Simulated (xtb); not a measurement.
xtb job for C₂HF₄, SMILES F[C](F)C(F)F, multiplicity 2, GFN2-xTB. 

```
$ xtb mol.xyz --gfn 2 --sp --chrg 0 --uhf 1 --json
$ cat mol.xyz
7

F      1.25458091    -1.28124543    -0.59709679
C      0.70838800    -0.11199678    -0.27446310
F      1.43016556     0.51507814     0.64070588
C     -0.78596258    -0.04913708    -0.22124323
F     -1.25791305    -0.17450248     1.04751614
F     -1.23913024     1.14228726    -0.66717600
H     -1.22388101    -0.84775411    -0.84130504
```

Log of the run:

```
[banner left out]
          |                Calculation Setup                |
           -------------------------------------------------



           -------------------------------------------------
          |                 G F N 2 - x T B                 |
           -------------------------------------------------

        Reference                      10.1021/acs.jctc.8b01176
      * Hamiltonian:
        H0-scaling (s, p, d)           1.850000    2.230000    2.230000
        zeta-weighting                 0.500000
      * Dispersion:
        s8                             2.700000
        a1                             0.520000
        a2                             5.000000
        s9                             5.000000
      * Repulsion:
        kExp                           1.500000    1.000000
        rExp                           1.000000
      * Coulomb:
        alpha                          2.000000
        third order                    shell-resolved
        anisotropic                    true
        a3                             3.000000
        a5                             4.000000
        cn-shift                       1.200000
        cn-exp                         4.000000
        max-rad                        5.000000


          ...................................................
          :                      SETUP                      :
          :.................................................:
          :  # basis functions                  25          :
          :  # atomic orbitals                  25          :
          :  # shells                           13          :
          :  # electrons                        37          :
          :  max. iterations                   250          :
          :  Hamiltonian                  GFN2-xTB          :
          :  restarted?                      false          :
          :  GBSA solvation                  false          :
          :  PC potential                    false          :
          :  electronic temp.          300.0000000     K    :
          :  accuracy                    1.0000000          :
          :  -> integral cutoff          0.2500000E+02      :
          :  -> integral neglect         0.1000000E-07      :
          :  -> SCF convergence          0.1000000E-05 Eh   :
          :  -> wf. convergence          0.1000000E-03 e    :
          :  Broyden damping             0.4000000          :
          :  net charge                          0          :
          :  unpaired electrons                  1          :
          ...................................................

 iter      E             dE          RMSdq      gap      omega  full diag
   1    -23.6784355 -0.236784E+02  0.475E+00   10.24       0.0  T
   2    -23.7012743 -0.228388E-01  0.240E+00   10.21       1.0  T
   3    -23.7022037 -0.929461E-03  0.110E+00   10.32       1.0  T
   4    -23.7027269 -0.523158E-03  0.146E-01   10.34       1.0  T
   5    -23.7027380 -0.111158E-04  0.346E-02   10.31       1.1  T
   6    -23.7027386 -0.593130E-06  0.142E-02   10.31       2.7  T
   7    -23.7027387 -0.989656E-07  0.279E-03   10.31      13.6  T
   8    -23.7027387 -0.298032E-07  0.677E-04   10.31      55.8  T
   9    -23.7027387 -0.654207E-09  0.191E-04   10.31     197.5  T

   *** convergence criteria satisfied after 9 iterations ***

         #    Occupation            Energy/Eh            Energy/eV
      -------------------------------------------------------------
         1        2.0000           -0.9025136             -24.5586
       ...           ...                  ...                  ...
        13        2.0000           -0.5720291             -15.5657
        14        2.0000           -0.5643389             -15.3564
        15        2.0000           -0.5524948             -15.0341
        16        2.0000           -0.5427897             -14.7701
        17        2.0000           -0.5387607             -14.6604
        18        2.0000           -0.5102207             -13.8838
        19        1.0000           -0.4056854             -11.0393 (HOMO)
        20                         -0.0268061              -0.7294 (LUMO)
        21                         -0.0063839              -0.1737
        22                          0.0298370               0.8119
        23                          0.0843505               2.2953
        24                          0.1660449               4.5183
        25                          0.1919075               5.2221
      -------------------------------------------------------------
                  HL-Gap            0.3788792 Eh           10.3098 eV
             Fermi-level           -0.3370994 Eh           -9.1729 eV

 SCC (total)                   0 d,  0 h,  0 min,  0.004 sec
 SCC setup                      ...        0 min,  0.000 sec (  2.336%)
 Dispersion                     ...        0 min,  0.000 sec (  1.115%)
 classical contributions        ...        0 min,  0.000 sec (  0.498%)
 integral evaluation            ...        0 min,  0.001 sec ( 14.631%)
 iterations                     ...        0 min,  0.002 sec ( 50.334%)
 molecular gradient             ...        0 min,  0.001 sec ( 27.503%)
 printout                       ...        0 min,  0.000 sec (  3.366%)

         :::::::::::::::::::::::::::::::::::::::::::::::::::::
         ::                     SUMMARY                     ::
         :::::::::::::::::::::::::::::::::::::::::::::::::::::
         :: total energy             -23.628126525981 Eh    ::
         :: gradient norm              0.000122357924 Eh/a0 ::
         :: HOMO-LUMO gap             10.309829099422 eV    ::
         ::.................................................::
         :: SCC energy               -23.702738236967 Eh    ::
         :: -> isotropic ES            0.040846025472 Eh    ::
         :: -> anisotropic ES          0.003982142070 Eh    ::
         :: -> anisotropic XC         -0.020195634956 Eh    ::
         :: -> dispersion             -0.002754511577 Eh    ::
         :: repulsion energy           0.074611710986 Eh    ::
         :: add. restraining           0.000000000000 Eh    ::
         :: total charge              -0.000000000000 e     ::
         :::::::::::::::::::::::::::::::::::::::::::::::::::::

           -------------------------------------------------
          |                Property Printout                |
           -------------------------------------------------

    * Orbital Energies and Occupations

         #    Occupation            Energy/Eh            Energy/eV
      -------------------------------------------------------------
         1        2.0000           -0.9025136             -24.5586
       ...           ...                  ...                  ...
         7        2.0000           -0.6483747             -17.6432
         8        2.0000           -0.6399303             -17.4134
         9        2.0000           -0.6327511             -17.2180
        10        2.0000           -0.6197690             -16.8648
        11        2.0000           -0.6094104             -16.5829
        12        2.0000           -0.5770083             -15.7012
        13        2.0000           -0.5720291             -15.5657
        14        2.0000           -0.5643389             -15.3564
        15        2.0000           -0.5524948             -15.0341
        16        2.0000           -0.5427897             -14.7701
        17        2.0000           -0.5387607             -14.6604
        18        2.0000           -0.5102207             -13.8838
        19        1.0000           -0.4056854             -11.0393 (HOMO)
        20                         -0.0268061              -0.7294 (LUMO)
Note: The following floating-point exceptions are signalling: IEEE_UNDERFLOW_FLAG IEEE_DENORMAL
normal termination of xtb
        21                         -0.0063839              -0.1737
        22                          0.0298370               0.8119
        23                          0.0843505               2.2953
        24                          0.1660449               4.5183
        25                          0.1919075               5.2221
      -------------------------------------------------------------
                  HL-Gap            0.3788792 Eh           10.3098 eV
             Fermi-level           -0.3370994 Eh           -9.1729 eV

     #   Z          covCN         q      C6AA      α(0)
     1   9 F        0.786    -0.141    10.645     3.854
     2   6 C        2.548     0.246    22.947     7.829
     3   9 F        0.786    -0.115    10.392     3.808
     4   6 C        3.468     0.297    17.831     6.341
     5   9 F        0.787    -0.192    11.158     3.946
     6   9 F        0.788    -0.196    11.189     3.951
     7   1 H        0.923     0.101     1.774     2.083

 Mol. C6AA /au·bohr⁶  :        544.038051
 Mol. C8AA /au·bohr⁸  :      11386.714418
 Mol. α(0) /au        :         31.811760


Wiberg/Mayer (AO) data.
largest (>0.10) Wiberg bond orders for each atom

 ---------------------------------------------------------------------------
     #   Z sym  total        # sym  WBO       # sym  WBO       # sym  WBO
 ---------------------------------------------------------------------------
     1   9 F    1.210 --     2 C    1.096
     2   6 C    3.291 --     3 F    1.126     1 F    1.096     4 C    0.988
     3   9 F    1.244 --     2 C    1.126
     4   6 C    3.875 --     2 C    0.988     6 F    0.960     5 F    0.945
                             7 H    0.940
     5   9 F    1.076 --     4 C    0.945
     6   9 F    1.065 --     4 C    0.960
     7   1 H    0.990 --     4 C    0.940
 ---------------------------------------------------------------------------

Topologies differ in total number of bonds
Writing topology from bond orders to xtbtopo.mol

molecular dipole:
                 x           y           z       tot (Debye)
 q only:       -0.075      -0.370      -0.527
   full:       -0.084      -0.513      -0.563       1.948
molecular quadrupole (traceless):
                xx          xy          yy          xz          yz          zz
 q only:       -0.837       2.538       0.002       1.075       0.650       0.835
  q+dip:       -0.145       3.773      -0.467       1.550       0.939       0.611
   full:       -0.637       3.537      -0.260       1.364       0.685       0.897


           -------------------------------------------------
          | TOTAL ENERGY              -23.628126525981 Eh   |
          | GRADIENT NORM               0.000122357924 Eh/α |
          | HOMO-LUMO GAP              10.309829099422 eV   |
           -------------------------------------------------

------------------------------------------------------------------------
------------------------------------------------------------------------
 total:
 SCF:
```

The calculation finished and met its thresholds.

Cost: around 0.03 core-seconds (rough).
